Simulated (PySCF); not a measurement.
Gas-phase reaction: 3 C2H2 (acetylene) + 2 C3H6 (propylene) ⇌ 3 C4H6 (butadiene)

Computed with PySCF and rigid-rotor harmonic-oscillator thermochemistry at 1 bar. The comparison is the NASA 1993 polynomial table, which mixes measured and estimated data. † marks an energy on the PBE0/def2-TZVP geometry and frequencies; other levels use their own. MP2 freezes the core. 6-31G* has spherical d functions here. All species are closed-shell singlets. B3LYP is the form with VWN-RPA correlation. MP2 isn't extrapolated to the basis-set limit; its ΔH°(298 K) is -395.7 kJ in def2-SVP and -379.5 kJ in def2-TZVPP. The harmonic model lacks anharmonicity and excited electronic states, which grow with temperature; levels with a mode under 35 cm⁻¹ are left out. Internal rotation in C3H6 (propylene), C4H6 (butadiene) is treated as a harmonic vibration of one conformer, which makes the entropy rough.

| level | ΔH°(298 K), kJ | minus table | ΔG°(600 K), kJ |
|---|---|---|---|
| table | -394.0 | - | -213.4 |
| B3LYP/6-31G* | -455.1 | -61.1 | -269.0 |
| HF/def2-TZVP† | -367.1 | 26.9 | -184.4 |
| MP2/def2-SVP† | -395.7 | -1.7 | -213.0 |
| PBE0/def2-QZVP† | -451.1 | -57.1 | -268.4 |
| r2SCAN/def2-TZVP† | -449.9 | -55.9 | -267.2 |
| LDA/def2-TZVP† | -529.7 | -135.7 | -347.0 |
| ωB97X-V/def2-TZVP† | -420.2 | -26.2 | -237.5 |
